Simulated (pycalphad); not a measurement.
## Effect of Zn content in Mg-Cu-Zn

CALPHAD calculation (pycalphad, COST 507 light-alloy database (1999)), 1 atm. These are 1990s assessments: newer ones move some temperatures and phases. Amounts are mole fractions of atoms.

| alloy | liquidus (°C) | first solid | solidus (°C) | phases at 327 °C |
|---|---|---|---|---|
| Mg-2.372Cu-12.45Zn (wt.%) | 600 | hcp | 402 | hcp 0.93, LAVES_C36 0.07 |
| Mg-2.2Cu-23.09Zn (wt.%) | 555 | hcp | 368 | hcp 0.82, MGZN 0.18 |
| Mg-2.051Cu-32.29Zn (wt.%) | 504 | hcp | 356 | hcp 0.72, MGZN 0.28 |
| Mg-1.921Cu-40.32Zn (wt.%) | 448 | hcp | 350 | hcp 0.62, MGZN 0.38 |

Database names, with the compositions (at.%) that they take in these runs: LAVES_C36: Zn 50-54 Mg 33 Cu 13-17; MGZN: Zn 46-50 Mg 48 Cu 2-6.
